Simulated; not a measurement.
Input file for C₂H₇GaO, SMILES [GaH]([CH2]C)[OH], PBE/def2-SVPD. Geometry optimised at B3LYP-D3(BJ)/def2-SVP. The structure was generated by enumeration; whether it is a known compound was not checked. The values are those of a single conformer.

Input for the program:
```yaml
crystal:
  periodic: [false, false, false]
  atoms:
    - {symbol: Ga, position_ang: [-0.35957338, -0.63071336, 0.00000000]}
    - {symbol: H, position_ang: [-1.37475678, -1.82225758, -0.00000000]}
    - {symbol: C, position_ang: [-0.67856543, 1.32947300, -0.00000000]}
    - {symbol: C, position_ang: [0.59578257, 2.18104907, 0.00000000]}
    - {symbol: H, position_ang: [-1.30840449, 1.56084733, -0.87754426]}
    - {symbol: H, position_ang: [-1.30840450, 1.56084733, 0.87754426]}
    - {symbol: H, position_ang: [1.22049406, 1.98281873, 0.88701991]}
    - {symbol: H, position_ang: [1.22049406, 1.98281873, -0.88701991]}
    - {symbol: H, position_ang: [0.37163907, 3.26138890, 0.00000000]}
    - {symbol: O, position_ang: [1.35153781, -1.19376131, -0.00000000]}
    - {symbol: H, position_ang: [2.01010810, -0.48739131, 0.00000000]}
basis:
  gaussian:
    orbitals: def2-SVPD
hamiltonian:
  xc: {name: PBE}
```

Log of the run:

```
WARN dft: RAYON_NUM_THREADS=1 ignored (pool sized by the plan → 1); use --threads N
Functional definition: PBE
integrals: 0.09 GiB planned
1386 factors; their error is unknown
mean field: 0.61 GiB planned
mean field evaluation 1: about -56573.7801 eV, gradient 9.2e1 eV
mean field evaluation 2: about -56476.5858 eV, gradient 2.0e2 eV
mean field evaluation 4: about -56590.3894 eV, gradient 1.9e1 eV
mean field evaluation 8: about -56591.1990 eV, gradient 1.1e-1 eV
mean field evaluation 16: about -56591.1434 eV, gradient 2.0e-4 eV
mean field -56591.14335834 eV, -2079.6861595643 hartree, gradient 3.8e-5 eV, S^2 0.000000; 0 other end points of the search recorded, 0 dependent functions left out
reference -56591.14341012 eV, -2079.6861614670 hartree; 29, 29 occupied and 128, 128 virtual orbitals, 1386 factors
Total energy: -56591.14341012 eV, -2079.6861614670 hartree
```

Self-consistency was reached.

Cost: around 3 core-seconds (rough).
